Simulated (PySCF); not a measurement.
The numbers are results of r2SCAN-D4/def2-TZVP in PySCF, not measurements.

```python
import json, numpy as np
from pyscf import gto, dft
from fastk import lowrank_exchange
atoms = """
C      0.791669    -0.046174    -0.034374
C     -0.530235     0.030925     0.023019
Cl    -1.395672     1.497421    -0.247570
Cl    -1.533361    -1.326587     0.374745
H      1.378243     0.833749    -0.258784
H      1.289355    -0.989336     0.142963
"""
def scf(charge, spin, dm0=None):
    mol = gto.M(atom=atoms, basis='def2-tzvp', ecp={}, charge=charge, spin=spin, verbose=4, max_memory=3780)
    mf = dft.KS(mol, xc='r2scan').density_fit(auxbasis="def2-universal-jkfit")
    mf.disp = 'd4'
    mf.grids.level = 4
    mf.conv_tol = 1e-8
    mf.max_cycle = 60
    mf.kernel(dm0)
    if not mf.converged:
        mf = mf.newton().run(mf.mo_coeff, mf.mo_occ).undo_soscf()
    return mf
mf = scf(0, 0)
lowrank_exchange(mf)  # same exchange matrices as the stock routine, built faster for response steps
e, occ = np.ravel(mf.mo_energy), np.ravel(mf.mo_occ)
ev = 27.211386245988
occupied, empty = np.sort(e[occ > 0]) * ev, np.sort(e[occ == 0]) * ev
print("highest occupied levels (eV):", np.round(occupied[-6:], 3))
print("lowest empty levels (eV):", np.round(empty[:6], 3))
res = dict(converged=bool(mf.converged), energy=mf.e_tot, dispersion=float(mf.get_dispersion()) if mf.do_disp() else 0.0, nlc=bool(mf.do_nlc()), nao=mf.mol.nao, cycles=mf.cycles,
           occupied=occupied[-8:].tolist(), empty=empty[:8].tolist(), dipole=mf.dip_moment().tolist(), s2=float(mf.spin_square()[0]),
           mulliken=mf.mulliken_pop(verbose=3)[1].tolist(), meta_lowdin=mf.mulliken_meta(verbose=3)[1].tolist())
mf.grids = dft.gen_grid.Grids(mf.mol).set(level=2).build()  # coarser grid for the response steps
for singlet, n in ((True, 6), (False, 3)):
    td = mf.TDA(); td.singlet = singlet; td.nstates = n; td.conv_tol = 1e-4; td.kernel(); td.analyze(verbose=3)
    res["singlets" if singlet else "triplets"] = dict(e=(td.e * ev).tolist(), converged=np.ravel(td.converged).tolist(), f=td.oscillator_strength().tolist() if singlet else None)
dm = mf.make_rdm1()
res["vertical"] = []
for charge, spin in [(1, 1)]:
    ion = scf(charge, spin, np.array([dm / 2, dm / 2]) if dm.ndim == 2 else dm.sum(0))
    res["vertical"].append(dict(charge=charge, spin=spin, energy=ion.e_tot, converged=bool(ion.converged), s2=float(ion.spin_square()[0]), homo=float(np.ravel(ion.mo_energy)[np.ravel(ion.mo_occ) > 0].max() * ev)))
json.dump(res, open("result.json", "w"))
```

Output (fastk is a local helper that only speeds up exchange builds; the second block of atomic charges is the meta-Löwdin one):

```
nuclear repulsion = 190.398467544122
number of shells = 56
number of NR pGTOs = 234
number of NR cGTOs = 148
basis = def2-tzvp
ecp = {}

******** <class 'pyscf.df.df_jk.DFRKS'> ********
method = DFRKS
initial guess = minao
damping factor = 0
level_shift factor = 0
DIIS = <class 'pyscf.scf.diis.CDIIS'>
diis_start_cycle = 1
diis_space = 8
diis_damp = 0
SCF conv_tol = 1e-08
SCF conv_tol_grad = None
SCF max_cycles = 60
direct_scf = False
XC library pyscf.dft.libxc version 7.1.2
    S. Lehtola, C. Steigemann, M. J. T. Oliveira, and M. A. L. Marques,  SoftwareX 7, 1–5 (2018)
XC functionals = r2scan
    J. W. Furness, A. D. Kaplan, J. Ning, J. P. Perdew, and J. Sun,  J. Phys. Chem. Lett. 11, 8208–8215 (2020)
    J. W. Furness, A. D. Kaplan, J. Ning, J. P. Perdew, and J. Sun,  J. Phys. Chem. Lett. 11, 9248–9248 (2020)
    J. W. Furness, A. D. Kaplan, J. Ning, J. P. Perdew, and J. Sun,  J. Phys. Chem. Lett. 11, 8208–8215 (2020)
    J. W. Furness, A. D. Kaplan, J. Ning, J. P. Perdew, and J. Sun,  J. Phys. Chem. Lett. 11, 9248–9248 (2020)
radial grids:
    Treutler-Ahlrichs [JCP 102, 346 (1995); DOI:10.1063/1.469408] (M4) radial grids

becke partition: Becke, JCP 88, 2547 (1988); DOI:10.1063/1.454033
grids dens level: 4
symmetrized grids: False
small_rho_cutoff = 0
Initial guess from minao.
tot grids = 146016
Calc dispersion correction with DFTD4.
Parameters: xc=r2scan, atm=True
init E= -998.1143725852
  HOMO = -0.287884273835111  LUMO = -0.0807347113866506  gap/eV = 5.63683
cycle= 1 E= -997.70279399755  delta_E= 0.412  |g|= 0.376  |ddm|= 2.09
  HOMO = -0.220268071740747  LUMO = -0.0409695163692931  gap/eV = 4.87896
cycle= 2 E= -997.61129531576  delta_E= 0.0915  |g|= 0.68  |ddm|= 0.687
  HOMO = -0.233794701236114  LUMO = -0.0414794734316573  gap/eV = 5.23316
cycle= 3 E= -997.730209648261  delta_E= -0.119  |g|= 0.136  |ddm|= 0.537
  HOMO = -0.2468611857852  LUMO = -0.0544549506645915  gap/eV = 5.23564
cycle= 4 E= -997.735395555398  delta_E= -0.00519  |g|= 0.0266  |ddm|= 0.135
  HOMO = -0.243612496920704  LUMO = -0.0505959674101262  gap/eV = 5.25225
cycle= 5 E= -997.735479114116  delta_E= -8.36e-05  |g|= 0.0177  |ddm|= 0.0305
  HOMO = -0.244361774968787  LUMO = -0.0518916989353708  gap/eV = 5.23738
cycle= 6 E= -997.735567257272  delta_E= -8.81e-05  |g|= 0.00148  |ddm|= 0.0154
  HOMO = -0.244340467352369  LUMO = -0.0518778790115063  gap/eV = 5.23717
cycle= 7 E= -997.735567576003  delta_E= -3.19e-07  |g|= 0.000563  |ddm|= 0.00147
  HOMO = -0.244353499176782  LUMO = -0.0518917917113992  gap/eV = 5.23715
cycle= 8 E= -997.735567656089  delta_E= -8.01e-08  |g|= 9.55e-05  |ddm|= 0.000775
  HOMO = -0.244352618467687  LUMO = -0.0518910319922627  gap/eV = 5.23715
cycle= 9 E= -997.735567658297  delta_E= -2.21e-09  |g|= 2.64e-05  |ddm|= 0.000139
  HOMO = -0.244354001915827  LUMO = -0.0518926135140491  gap/eV = 5.23714
Extra cycle  E= -997.735567658311  delta_E= -1.43e-11  |g|= 2.53e-05  |ddm|= 4.88e-05
converged SCF energy = -997.735567658311
highest occupied levels (eV): [-10.595 -10.382  -8.753  -8.471  -7.943  -6.649]
lowest empty levels (eV): [-1.412 -0.78   0.347  2.222  3.494  4.128]
Calc dispersion correction with DFTD4.
Parameters: xc=r2scan, atm=True
Dipole moment(X, Y, Z, Debye):  1.22980, -0.07172, -0.05339
 ** Mulliken atomic charges  **
charge of    0C =     -0.30254
charge of    1C =      0.13168
charge of    2Cl =     -0.06503
charge of    3Cl =     -0.06503
charge of    4H =      0.15046
charge of    5H =      0.15046
 ** Mulliken atomic charges  **
charge of    0C =     -0.29456
charge of    1C =      0.01118
charge of    2Cl =     -0.00906
charge of    3Cl =     -0.00906
charge of    4H =      0.15075
charge of    5H =      0.15075
tot grids = 56656

******** <class 'pyscf.tdscf.rks.TDA'> for <class 'pyscf.df.df_jk.DFRKS'> ********
nstates = 6 singlet
deg_eia_thresh = 1.000e-03
wfnsym = None
conv_tol = 0.0001
eigh lindep = 1e-12
eigh level_shift = 0
eigh max_cycle = 100

Excitation energies (eV)
[6.01858815 6.5561568  6.92513197 7.02236986 7.25661885 7.34772458]

** Singlet excitation energies and oscillator strengths **
Excited State   1:      6.01859 eV    206.00 nm  f=0.0003
Excited State   2:      6.55616 eV    189.11 nm  f=0.0000
Excited State   3:      6.92513 eV    179.04 nm  f=0.3723
Excited State   4:      7.02237 eV    176.56 nm  f=0.0000
Excited State   5:      7.25662 eV    170.86 nm  f=0.0128
Excited State   6:      7.34772 eV    168.74 nm  f=0.0001

******** <class 'pyscf.tdscf.rks.TDA'> for <class 'pyscf.df.df_jk.DFRKS'> ********
nstates = 3 triplet
deg_eia_thresh = 1.000e-03
wfnsym = None
conv_tol = 0.0001
eigh lindep = 1e-12
eigh level_shift = 0
eigh max_cycle = 100

Excitation energies (eV)
[3.86534079 5.44640321 6.40786149]

** Triplet excitation energies and oscillator strengths **
Excited State   1:      3.86534 eV    320.76 nm  f=0.0000
Excited State   2:      5.44640 eV    227.64 nm  f=0.0000
Excited State   3:      6.40786 eV    193.49 nm  f=0.0000

nuclear repulsion = 190.398467544122
number of shells = 56
number of NR pGTOs = 234
number of NR cGTOs = 148
basis = def2-tzvp
ecp = {}

******** <class 'pyscf.df.df_jk.DFUKS'> ********
method = DFUKS
initial guess = minao
damping factor = 0
level_shift factor = 0
DIIS = <class 'pyscf.scf.diis.CDIIS'>
diis_start_cycle = 1
diis_space = 8
diis_damp = 0
SCF conv_tol = 1e-08
SCF conv_tol_grad = None
SCF max_cycles = 60
direct_scf = False
number electrons alpha = 24  beta = 23
XC library pyscf.dft.libxc version 7.1.2
    S. Lehtola, C. Steigemann, M. J. T. Oliveira, and M. A. L. Marques,  SoftwareX 7, 1–5 (2018)
XC functionals = r2scan
    J. W. Furness, A. D. Kaplan, J. Ning, J. P. Perdew, and J. Sun,  J. Phys. Chem. Lett. 11, 8208–8215 (2020)
    J. W. Furness, A. D. Kaplan, J. Ning, J. P. Perdew, and J. Sun,  J. Phys. Chem. Lett. 11, 9248–9248 (2020)
    J. W. Furness, A. D. Kaplan, J. Ning, J. P. Perdew, and J. Sun,  J. Phys. Chem. Lett. 11, 8208–8215 (2020)
    J. W. Furness, A. D. Kaplan, J. Ning, J. P. Perdew, and J. Sun,  J. Phys. Chem. Lett. 11, 9248–9248 (2020)
radial grids:
    Treutler-Ahlrichs [JCP 102, 346 (1995); DOI:10.1063/1.469408] (M4) radial grids

becke partition: Becke, JCP 88, 2547 (1988); DOI:10.1063/1.454033
grids dens level: 4
symmetrized grids: False
small_rho_cutoff = 0
tot grids = 146016
Calc dispersion correction with DFTD4.
Parameters: xc=r2scan, atm=True
init E= -997.735406803649
  alpha nocc = 24  HOMO = -0.24435220809055  LUMO = -0.0518906864776603
  beta  nocc = 23  HOMO = -0.291898282103195  LUMO = -0.244352208090561

WARN: HOMO -0.24435220809055 >= LUMO -0.244352208090561

cycle= 1 E= -997.346570926796  delta_E= 0.389  |g|= 0.228  |ddm|= 0.52
  alpha nocc = 24  HOMO = -0.547642574929291  LUMO = -0.346572393514602
  beta  nocc = 23  HOMO = -0.5432594182275  LUMO = -0.527707938652733
  HOMO = -0.543259418227  LUMO = -0.527707938653  gap/eV = 0.42318
cycle= 2 E= -997.291542888267  delta_E= 0.055  |g|= 0.406  |ddm|= 0.518
  alpha nocc = 24  HOMO = -0.529169797477047  LUMO = -0.279923746949707
  beta  nocc = 23  HOMO = -0.538639507491082  LUMO = -0.478276303999817
  HOMO = -0.529169797477  LUMO = -0.478276304  gap/eV = 1.38488
cycle= 3 E= -997.376782085036  delta_E= -0.0852  |g|= 0.11  |ddm|= 0.304
  alpha nocc = 24  HOMO = -0.519810333195286  LUMO = -0.274056119912218
  beta  nocc = 23  HOMO = -0.51973795990907  LUMO = -0.466869374001657
  HOMO = -0.519737959909  LUMO = -0.466869374002  gap/eV = 1.43863
cycle= 4 E= -997.382324424126  delta_E= -0.00554  |g|= 0.0184  |ddm|= 0.0897
  alpha nocc = 24  HOMO = -0.518649689399795  LUMO = -0.269263742866552
  beta  nocc = 23  HOMO = -0.516152051670729  LUMO = -0.461633135703309
  HOMO = -0.516152051671  LUMO = -0.461633135703  gap/eV = 1.48354
cycle= 5 E= -997.382413873334  delta_E= -8.94e-05  |g|= 0.0167  |ddm|= 0.0241
  alpha nocc = 24  HOMO = -0.518779731693475  LUMO = -0.268369572131205
  beta  nocc = 23  HOMO = -0.51773306920042  LUMO = -0.461315432135287
  HOMO = -0.5177330692  LUMO = -0.461315432135  gap/eV = 1.53520
cycle= 6 E= -997.382559326726  delta_E= -0.000145  |g|= 0.00291  |ddm|= 0.0131
  alpha nocc = 24  HOMO = -0.519380529719842  LUMO = -0.268226043004925
  beta  nocc = 23  HOMO = -0.517754289415287  LUMO = -0.461126621263876
  HOMO = -0.517754289415  LUMO = -0.461126621264  gap/eV = 1.54092
cycle= 7 E= -997.382568286957  delta_E= -8.96e-06  |g|= 0.00155  |ddm|= 0.00515
  alpha nocc = 24  HOMO = -0.519530258363483  LUMO = -0.268242248786034
  beta  nocc = 23  HOMO = -0.517923056700251  LUMO = -0.461148492362778
  HOMO = -0.5179230567  LUMO = -0.461148492363  gap/eV = 1.54491
cycle= 8 E= -997.382569946653  delta_E= -1.66e-06  |g|= 0.000602  |ddm|= 0.00227
  alpha nocc = 24  HOMO = -0.519533226690806  LUMO = -0.26819792609337
  beta  nocc = 23  HOMO = -0.517952037675115  LUMO = -0.461135515551309
  HOMO = -0.517952037675  LUMO = -0.461135515551  gap/eV = 1.54606
cycle= 9 E= -997.382570250253  delta_E= -3.04e-07  |g|= 0.000168  |ddm|= 0.000895
  alpha nocc = 24  HOMO = -0.519513545635527  LUMO = -0.268188337175784
  beta  nocc = 23  HOMO = -0.517941664233129  LUMO = -0.461122296460641
  HOMO = -0.517941664233  LUMO = -0.461122296461  gap/eV = 1.54613
cycle= 10 E= -997.382570270227  delta_E= -2e-08  |g|= 8.11e-05  |ddm|= 0.000227
  alpha nocc = 24  HOMO = -0.519514201135246  LUMO = -0.268195660169182
  beta  nocc = 23  HOMO = -0.517950056186736  LUMO = -0.461128892461904
  HOMO = -0.517950056187  LUMO = -0.461128892462  gap/eV = 1.54618
cycle= 11 E= -997.382570271562  delta_E= -1.34e-09  |g|= 6.65e-05  |ddm|= 0.00014
  alpha nocc = 24  HOMO = -0.519517016514968  LUMO = -0.268199366975183
  beta  nocc = 23  HOMO = -0.517950624096907  LUMO = -0.461132038647158
  HOMO = -0.517950624097  LUMO = -0.461132038647  gap/eV = 1.54611
Extra cycle  E= -997.382570248258  delta_E= 2.33e-08  |g|= 0.000193  |ddm|= 0.000291
converged SCF energy = -997.382570248258  <S^2> = 0.7566696  2S+1 = 2.0066585
```

Cost: around 4 core-minutes (rough).
